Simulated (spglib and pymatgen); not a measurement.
A powder of BaGaSi is hexagonal.

Simulated powder pattern, Fe Kα, λ = 1.93735 Å (kinematic, ideal powder, no thermal factors, no anomalous dispersion; the 18 strongest lines at most, above 1 %, up to 2θ = 90°):

```csv
2θ (°),I/Imax (%)
21.55,1.3
30.61,19
37.74,100
43.91,17
54.41,28
54.47,8.3
63.72,2.6
68.11,19
72.39,25
76.60,14
80.61,2.8
88.59,2.3
```

What lattice and cell parameters give these lines?

Centring P, a = b = 4.238 Å, c = 5.182 Å, α = β = 90.00°, γ = 120.00°. Lines: 21.55° (0001), 30.61° (1 0 -1 0), 37.74° (1 0 -1 1), 43.91° (0002), 54.41° (1 1 -2 0), 54.47° (1 0 -1 2), 63.72° (2 0 -2 0), 68.11° (2 0 -2 1), 72.39° (1 1 -2 2), 76.60° (1 0 -1 3), 80.61° (2 0 -2 2), 88.59° (2 1 -3 0). The structure behind the pattern has space group P-6m2 (No. 187); the lines alone need not fix it.

Coordinates from mp-1227940 of the Materials Project (computed, not measured). Analysis: spglib and pymatgen, 0.01 Å.
